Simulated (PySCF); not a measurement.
Gas-phase reaction: 4 H₂S₂ → S₈ + 4 H₂

Computed with PySCF and rigid-rotor harmonic-oscillator thermochemistry at 1 bar. † marks an energy on the PBE0/def2-TZVP geometry and frequencies; other levels use their own. MP2 freezes the core. 6-31G* has spherical d functions here. All species are closed-shell singlets. B3LYP is the form with VWN-RPA correlation. MP2 isn't extrapolated to the basis-set limit.

```
level               ΔH°(298 K), kJ
------------------  --------------
B3LYP/6-31G*                   ___
B3LYP/def2-TZVP†                59
HF/def2-TZVP†                  232
MP2/def2-SVP†                  141
PBE/def2-SVP                   ___
PBE0/def2-SVP†                 120
ωB97M-V/def2-TZVP†             ___
ωB97X-V/def2-TZVP†             ___
```

Some entries are withheld; supply them.


- B3LYP/6-31G*, ΔH°(298 K), kJ: 57
- PBE/def2-SVP, ΔH°(298 K), kJ: 37
- ωB97M-V/def2-TZVP†, ΔH°(298 K), kJ: 61
- ωB97X-V/def2-TZVP†, ΔH°(298 K), kJ: 80
